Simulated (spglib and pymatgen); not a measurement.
## LaTe structure problem

LaTe: cubic, a = 6.4943 Å, b = 6.4943 Å, c = 6.4943 Å, α = 90.00°, β = 90.00°, γ = 90.00°.

Compute d for (013) and (-2 0 3) and their interplanar angle.

d(013) = 2.054 Å, d(-2 0 3) = 1.801 Å, angle between normals 37.9°; both lie in the zone [3 -6 2].

Compute d for (132) and (-2 2 1) and their interplanar angle.

d(132) = 1.736 Å, d(-2 2 1) = 2.165 Å, angle between normals 57.7°; both lie in the zone [-1 -5 8].

Give the spacings of the planes (203) and (1 0 -1) and the angle between them.

d(203) = 1.801 Å, d(1 0 -1) = 4.592 Å, angle between normals 101.3°; both lie in the zone [010].

The structure is the DFT-relaxed one (GGA, GGA+U or r2SCAN) of Materials Project entry mp-1560. Analysis: spglib and pymatgen, 0.01 Å.
